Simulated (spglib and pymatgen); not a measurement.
```cif
data_Co8P4
_chemical_formula_sum 'Co8 P4'
_space_group_name_H-M_alt 'Pnma'
_space_group_IT_number 62
_space_group_name_Hall '-P 2ac 2n'
_cell_length_a 5.73452
_cell_length_b 3.44719
_cell_length_c 6.43602
_cell_angle_alpha 90.000
_cell_angle_beta 90.000
_cell_angle_gamma 90.000
loop_
_space_group_symop_operation_xyz
  'x, y, z'
  '-x, -y, -z'
  '-x+1/2, -y, z+1/2'
  'x+1/2, y, -z+1/2'
  'x+1/2, -y+1/2, -z+1/2'
  '-x+1/2, y+1/2, z+1/2'
  '-x, y+1/2, -z'
  'x, -y+1/2, z'
loop_
_atom_site_label
_atom_site_type_symbol
_atom_site_symmetry_multiplicity
_atom_site_Wyckoff_symbol
_atom_site_fract_x
_atom_site_fract_y
_atom_site_fract_z
_atom_site_occupancy
Co1 Co 4 c 0.46293 0.25000 0.16833 1
Co2 Co 4 c 0.14066 0.75000 0.06503 1
P1 P 4 c 0.24037 0.25000 0.87792 1
```

**Question.** Compute the powder pattern for Mo Kα radiation (λ = 0.71073 Å).

**Answer.** Simulated powder pattern, Mo Kα, λ = 0.71073 Å (kinematic, ideal powder, no thermal factors, no anomalous dispersion; the 30 strongest lines at most, above 1 %, up to 2θ = 45°):

| 2θ (°) | I/Imax (%) | hkl |
|---|---|---|
| 15.21 | 5.9 | (111) |
| 18.55 | 56 | (210) |
| 18.80 | 100 | (112) |
| 19.11 | 10 | (202) |
| 19.62 | 71 | (211) |
| 20.37 | 31 | (103) |
| 22.36 | 27 | (301) |
| 22.50 | 30 | (013) |
| 22.54 | 6.4 | (212) |
| 23.62 | 19 | (113) |
| 23.80 | 44 | (020) |
| 23.88 | 11 | (203) |
| 24.98 | 23 | (302) |
| 25.37 | 4.9 | (311) |
| 25.52 | 5.8 | (004) |
| 26.73 | 5.2 | (213) |
| 31.49 | 4.7 | (402) |
| 31.52 | 15 | (123) |
| 32.89 | 15 | (321) |
| 33.96 | 6.7 | (223) |
| 34.28 | 7.9 | (015) |
| 34.77 | 15 | (322) |
| 35.23 | 6.1 | (205) |
| 35.70 | 17 | (314) |
| 37.29 | 4.9 | (215) |
| 38.68 | 15 | (511) |
| 39.05 | 8.8 | (132) |
| 39.48 | 7.2 | (231) |
| 42.96 | 8.8 | (225)+(513) |
| 44.73 | 4.8 | (504) |

The structure is the DFT-relaxed one (GGA, GGA+U or r2SCAN) of Materials Project entry mp-22204. Analysis: spglib and pymatgen, 0.01 Å.
